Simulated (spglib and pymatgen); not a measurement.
```cif
data_In5Sb3SnTe
_chemical_formula_sum 'In5 Sn1 Sb3 Te1'
_space_group_name_H-M_alt 'P1'
_space_group_IT_number 1
_space_group_name_Hall 'P 1'
_cell_length_a 6.68075
_cell_length_b 8.16249
_cell_length_c 8.17524
_cell_angle_alpha 80.244
_cell_angle_beta 65.915
_cell_angle_gamma 65.851
loop_
_atom_site_label
_atom_site_type_symbol
_atom_site_symmetry_multiplicity
_atom_site_Wyckoff_symbol
_atom_site_fract_x
_atom_site_fract_y
_atom_site_fract_z
_atom_site_occupancy
In1 In 1 a 0.99740 0.00370 0.99810 1
In2 In 1 a 0.40430 0.80930 0.39620 1
In3 In 1 a 0.78690 0.59890 0.81030 1
In4 In 1 a 0.20570 0.39450 0.18730 1
In5 In 1 a 0.60920 0.19310 0.60800 1
Sn1 Sn 1 a 0.65250 0.29840 0.90060 1
Sb1 Sb 1 a 0.04510 0.09960 0.29950 1
Sb2 Sb 1 a 0.44840 0.89950 0.70060 1
Sb3 Sb 1 a 0.85240 0.70130 0.10010 1
Te1 Te 1 a 0.24810 0.50180 0.49910 1
```

Task: List the strongest reflections for Co Kα radiation (λ = 1.79026 Å).

Result: Simulated powder pattern, Co Kα, λ = 1.79026 Å (kinematic, ideal powder, no thermal factors, no anomalous dispersion; the 30 strongest lines at most, above 1 %, up to 2θ = 90°):

```
2θ (°)  I/Imax (%)                hkl
------  ----------  -----------------
26.83           49           (-1 0 1)
26.85           49              (112)
26.90          100     (1 -1 1)+(120)
44.54           26              (013)
44.56           26           (2 -1 0)
44.58           26              (232)
44.59           26           (2 2 -1)
44.61           26              (203)
44.71           26           (0 -3 1)
52.76          8.1              (310)
52.78           16     (323)+(-1 2 2)
52.80           23        (133)+(331)
52.82          7.9           (1 1 -3)
52.84          7.9              (104)
52.89          7.8           (1 -3 0)
52.89          7.8              (141)
52.93          7.8  (1 3 -2)+(1 -3 1)
52.94          7.7           (1 -2 3)
64.82          8.5        (422)+(024)
64.91          8.5              (042)
64.99          8.4           (0 -2 4)
71.46          6.3  (-1 1 4)+(-3 1 1)
71.50          6.2     (344)+(3 2 -2)
71.75          6.4  (1 -4 2)+(1 5 -1)
82.04          4.4           (-2 2 3)
82.08          8.8        (245)+(435)
82.10          4.5  (2 1 -4)+(4 3 -1)
82.17          8.9     (4 -1 3)+(451)
82.28          4.5  (2 -4 1)+(2 4 -3)
88.28          7.8        (513)+(542)
```

The structure is the DFT-relaxed one (GGA, GGA+U or r2SCAN) of Materials Project entry mp-1224051. Analysis: spglib and pymatgen, 0.01 Å.
